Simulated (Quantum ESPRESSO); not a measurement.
A self-consistent single point of KMgF₃ (P1, 5 atoms in the cell) with Quantum ESPRESSO.

Computed with PBE, SSSP 1.1.2 efficiency (PBE) pseudopotentials (plane waves; Quantum ESPRESSO 7.5).

The change in words: atoms moved at random. Reference geometry:
```
KMgF3
1.0
    3.99000     0.00000     0.00000
    0.00000     3.99000     0.00000
    0.00000     0.00000     3.99000
K Mg F
1 1 3
Direct
  0.00000   0.00000   0.00000
  0.50000   0.50000   0.50000
  0.50000   0.00000   0.50000
  0.00000   0.50000   0.50000
  0.50000   0.50000   0.00000
```

Reference input (self-consistent single point, DFT, PBE, plane waves, SSSP 1.1.2 efficiency (PBE) pseudopotentials): ecutwfc = 50 Ry; ecutrho = 400 Ry; occupations = smearing; smearing = fermi-dirac; degauss = 0.0036749 Ry; K_POINTS = automatic 4 4 4 0 0 0; conv_thr = 1e-08 Ry; mixing_beta = 0.7. This run's input differs from it in these lines:

```diff
@@ -29,7 +29,7 @@
 ATOMIC_POSITIONS {bohr}
-K     0.00000000    0.00000000    0.00000000
-Mg    3.77000362    3.77000362    3.77000362
-F     3.77000362    0.00000000    3.77000362
-F     0.00000000    3.77000362    3.77000362
-F     3.77000362    3.77000362    0.00000000
+K    -0.00041470    0.03604877    0.11382395
+Mg    3.77559830    3.76761344    3.77680470
+F     3.80664051   -0.11680979    3.75956071
+F     0.03083863    3.79841437    3.69820767
+F     3.69735565    3.82474407   -0.03838618
 K_POINTS {automatic}
```

Output, abridged:

```
     Self-consistent Calculation

     iteration #  1     ecut=    50.00 Ry     beta= 0.70

---- Real-time Memory Report at c_bands before calling an iterative solver
           226 MiB given to the printing process from OS
            70 MiB allocation reported by mallinfo(arena+hblkhd)
------------------

     total energy              =    -292.97006294 Ry
     estimated scf accuracy    <       0.53213933 Ry

     iteration #  2     ecut=    50.00 Ry     beta= 0.70

---- Real-time Memory Report at c_bands before calling an iterative solver
           292 MiB given to the printing process from OS
   [... lines left out ...]

---- Real-time Memory Report at c_bands before calling an iterative solver
           296 MiB given to the printing process from OS
           117 MiB allocation reported by mallinfo(arena+hblkhd)
------------------

     total energy              =    -293.20759725 Ry
     estimated scf accuracy    <       0.00000010 Ry

     iteration #  9     ecut=    50.00 Ry     beta= 0.70

---- Real-time Memory Report at c_bands before calling an iterative solver
           297 MiB given to the printing process from OS
           118 MiB allocation reported by mallinfo(arena+hblkhd)
------------------
     End of self-consistent calculation

     the Fermi energy is     6.3745 ev

!    total energy              =    -293.20759730 Ry
     estimated scf accuracy    <          1.9E-09 Ry
     smearing contrib. (-TS)   =       0.00000000 Ry
     internal energy E=F+TS    =    -293.20759730 Ry

      -> PAW hartree energy AE =      38.45621895 Ry
      -> PAW hartree energy PS =     -38.24319188 Ry
      -> PAW xc energy AE      =     -98.85948575 Ry
      -> PAW xc energy PS      =      11.94697147 Ry
      -> total E_H with PAW    =      59.32621589 Ry
      -> total E_XC with PAW   =    -128.35729118 Ry

     convergence has been achieved in   9 iterations

     Forces acting on atoms (cartesian axes, Ry/au):

     atom    1 type  1   force =     0.00012942   -0.00211852   -0.00655794
   [... lines left out ...]

     Total force =     0.039539     Total SCF correction =     0.000013

          total   stress  (Ry/bohr**3)                   (kbar)     P=       35.53
   0.00022828   0.00000229  -0.00000356           33.58        0.34       -0.52
   0.00000229   0.00025908   0.00000035            0.34       38.11        0.05
  -0.00000356   0.00000035   0.00023713           -0.52        0.05       34.88

   JOB DONE.
```

The run converged in 9 iterations. Against the reference run the free energy rises by 8.7 meV/atom, the pressure goes from 3.23 to 3.55 GPa, the largest force goes from 0.000 to 0.816 eV/Å and the gap on the mesh goes from 7.288 to 7.267 eV.

The starting cell has typed, rounded lattice constants, without a prior relaxation at this level. For this run, on top of that: atoms moved at random. With a pressure of about 4 GPa the cell is away from its equilibrium volume at this level.
